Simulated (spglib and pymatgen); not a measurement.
```cif
data_CoCuO7P2
_chemical_formula_sum 'Co1 Cu1 P2 O7'
_space_group_name_H-M_alt 'P1'
_space_group_IT_number 1
_space_group_name_Hall 'P 1'
_cell_length_a 4.59361
_cell_length_b 5.37344
_cell_length_c 5.39013
_cell_angle_alpha 101.323
_cell_angle_beta 101.001
_cell_angle_gamma 101.029
loop_
_atom_site_label
_atom_site_type_symbol
_atom_site_symmetry_multiplicity
_atom_site_Wyckoff_symbol
_atom_site_fract_x
_atom_site_fract_y
_atom_site_fract_z
_atom_site_occupancy
Co1 Co 1 a 0.27320 0.72010 0.90280 1
Cu1 Cu 1 a 0.27150 0.09240 0.51870 1
P1 P 1 a 0.68520 0.59810 0.41740 1
P2 P 1 a 0.86900 0.19060 0.00590 1
O1 O 1 a 0.49570 0.46120 0.58060 1
O2 O 1 a 0.04290 0.35190 0.85690 1
O3 O 1 a 0.51010 0.74700 0.25630 1
O4 O 1 a 0.99260 0.78130 0.58590 1
O5 O 1 a 0.55690 0.02550 0.82890 1
O6 O 1 a 0.05920 0.02440 0.14060 1
O7 O 1 a 0.78350 0.37130 0.23890 1
```

Problem. Which lines does a powder of this crystal give with neutron radiation (λ = 1.5401 Å)?

Solution. Simulated powder pattern, neutron, λ = 1.5401 Å (kinematic, ideal powder, no thermal factors, coherent scattering alone; the 30 strongest lines at most, above 1 %, up to 2θ = 90°):

```csv
2θ (°),I/Imax (%),hkl
21.32,22,(0 -1 1)
28.80,100,(-1 1 1)
29.56,53,(1 -1 1)
29.59,53,(1 1 -1)
29.75,32,(101)
29.80,34,(110)
38.60,23,(1 1 -2)
38.65,25,(1 -2 1)
41.88,33,(-1 1 2)
41.95,31,(-1 2 1)
42.18,26,(-2 1 1)
42.97,32,(1 -1 2)
43.08,30,(1 2 -1)
47.76,19,(2 -2 0)
53.48,24,(003)
53.67,25,(030)
57.30,36,(211)
58.58,39,(2 -1 2)
58.69,42,(2 2 -1)
67.42,52,(0 -3 3)
70.31,28,(3 -2 1)
70.32,27,(3 1 -2)
73.56,21,(023)
73.64,20,(032)
75.00,20,(1 -4 2)
76.52,28,(-2 0 4)
76.73,27,(2 -4 0)
76.78,21,(-3 1 3)
76.87,20,(-3 3 1)
79.32,20,(3 2 -1)+(1 -1 4)
```

Structure: Materials Project mp-21403, relaxed with DFT. Worked out with spglib and pymatgen to 0.01 Å.
